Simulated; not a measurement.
**Quick settings and what they miss: Ti₃C₂ (P1, 10 atoms in the cell)**

Self-consistent single point.

```xyz
10
Lattice="3.0666 0.0000 0.0000 -1.5333 2.6558 0.0000 0.0000 0.0000 15.1172" Properties=species:S:1:pos:R:3 pbc="T T T"
Ti     0.0026     1.7428    12.7658
Ti     1.5565     0.8827     2.3406
Ti     1.5244     0.8708     5.2164
Ti     0.0094     1.7910     9.8958
Ti    -0.0056     0.0139     0.0007
Ti    -0.0143    -0.0271     7.5889
C      1.5421     0.8938    13.8318
C      0.0216     1.7640     1.2966
C     -0.0084     1.7907     6.2335
C      1.5050     0.9003     8.8571
```

Computed with PBEsol, PAW files made with PBE (plane waves).

Base settings: basis.ecutwfc = 420 eV; kpoints.mp_grid.grid = 7 7 2; hamiltonian.xc = pbesol; hamiltonian.pseudopotentials = {kind: paw} (the program's default PAW files); scf.occupations.method = fermi_dirac; scf.occupations.width = 0.1 eV.

Tight run (finer mesh or higher cutoff; not a proven limit): basis.ecutwfc: 420 eV → 590 eV; kpoints.mp_grid.grid: 7 7 2 → 10 10 3; scf.convergence.dr2_threshold: default (1e-07 eV) → 1e-09 eV. It gave Fermi level (on the code's own zero) 13.33 eV; pressure -3.36 GPa; largest force (vector length) 0.832 eV/Å.

Quick runs, as changes from the base:
- A: the base itself
- B: basis.ecutwfc: 420 eV → 250 eV; kpoints.mp_grid.grid: 7 7 2 → 6 6 6; scf.occupations.method: fermi_dirac → methfessel_paxton; scf.occupations.width: 0.1 eV → 0.272 eV; kpoints.mp_grid.shift: default → 0.5 0.5 0.5
- C: basis.ecutwfc: 420 eV → 335 eV; kpoints.mp_grid.grid: 7 7 2 → 2 2 2; scf.occupations.method: fermi_dirac → gaussian; scf.occupations.width: 0.1 eV → 0.136 eV
- D: basis.ecutwfc: 420 eV → 295 eV; kpoints.mp_grid.grid: 7 7 2 → 4 4 4; scf.occupations.width: 0.1 eV → 0.272 eV; kpoints.mp_grid.shift: default → 0.5 0.5 0.5
- E: kpoints.mp_grid.grid: 7 7 2 → 4 4 4; scf.occupations.method: fermi_dirac → methfessel_paxton; scf.occupations.width: 0.1 eV → 0.2 eV; kpoints.mp_grid.shift: default → 0.5 0.5 0.5

Energies are extrapolated to zero smearing width, which holds to low order in the width alone.

Dashes: time of C, D, E, under 30 s.

The count of work is k-points × plane waves × bands × iterations; it is no time. Core times come from one kind of shared machine and are given to one figure; runs under 30 s give none.

Pressures in the table are the program's without its Pulay estimate, at a fixed set of plane waves; the tight run's value above holds the estimate.

The starting cell comes from a database of computed structures (which also holds hypothetical and non-ambient phases and stackings), without a prior relaxation at this level. Its atoms were displaced at random from the sites of space group no. 194. Spin polarisation is off. In the base run, with a pressure of about -3 GPa the cell is away from its equilibrium volume at this level.

```tsv
run	energy less tight (meV/atom)	pressure less tight (GPa)	largest miss in a force vector (eV/Å)	count of work / tight	core time / tight (rough)
A	3.4	-0.09	0.050	0.15	0.2
B	482.3	-37.57	0.484	0.15	0.2
C	-27.1	-4.14	0.836	0.019	–
D	100.7	-7.72	0.117	0.059	–
E	6.1	-0.10	0.044	0.098	–
```

Among the runs at the tight run's level, the energy misses run from 3.4 to 482.3 meV/atom.

Left out of this page: 1 run of the series outside the window shown, repeating another row's setting, or not comparable.

Keys are those of the program.
